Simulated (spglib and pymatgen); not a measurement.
Mg$_{4}$HgAu: a form to analyse

The cell below is in an arbitrary setting: basis, origin, orientation and order of atoms are not standard.

```
Mg4HgAu
1.0
   -4.53309     0.00000    -6.08612
    0.00000     8.63782     0.00000
    4.53309     0.00000     0.00000
Au Hg Mg
2 2 8
Direct
  0.09514   0.08892   0.47080
  0.59514   0.82180   0.97080
  0.53646   0.32288   0.41212
  0.03646   0.58784   0.91212
  0.35483   0.99696   0.23049
  0.14650   0.77488   0.52216
  0.99792   0.25789   0.87358
  0.85483   0.91376   0.73049
  0.26641   0.40497   0.64207
  0.64650   0.13584   0.02216
  0.76641   0.50575   0.14207
  0.49792   0.65283   0.37358
```

Question: Reduce this cell to its standard setting and name the space group.

Answer: Orthorhombic, point group mm2, Pearson symbol oP12; the primitive cell holds 12 atoms. Sites, in one of the equivalent choices of origin:

Space group Pmc2₁ (No. 26); a = 4.533 Å, b = 8.638 Å, c = 6.086 Å, α = β = γ = 90.00°

```csv
atom,site,symmetry,x,y,z
Mg,2b,m..,0.5000,0.4496,0.0498
Mg,2a,m..,0.0000,0.0416,0.9614
Mg,2b,m..,0.5000,0.1805,0.6697
Mg,2a,m..,0.0000,0.3025,0.3183
Hg,2a,m..,0.0000,0.6325,0.2797
Au,2b,m..,0.5000,0.1336,0.2211
```

The structure is the DFT-relaxed one (GGA, GGA+U or r2SCAN) of Materials Project entry mp-1222164. Worked out with spglib and pymatgen to 0.01 Å.
